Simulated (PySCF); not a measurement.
Gas-phase reaction: 3 CH₃CF₃ = 2 CH₂F₂ + CH₂FCF₃ + CH₂CHF

Energies from PySCF (xtb for GFN2), thermal terms from the rigid-rotor harmonic-oscillator model, ideal gas at 1 bar. † marks an energy on the PBE0/def2-TZVP geometry and frequencies; other levels use their own. MP2 freezes the core. All species are closed-shell singlets. MP2 isn't extrapolated to the basis-set limit.

r2SCAN/def2-TZVP† gives ΔH°(298 K) = 328 kJ.

Problem. What do MP2/def2-SVP†, GFN2-xTB, MP2/def2-TZVPP† give?

Solution. MP2/def2-SVP†: 358 kJ; GFN2-xTB: 267 kJ; MP2/def2-TZVPP†: 317 kJ. For scale, ΔH°(298 K) is 328 kJ at this level, 319 kJ at ωB97M-V/def2-TZVP†, and runs from 249 to 367 kJ over the 20 levels computed.
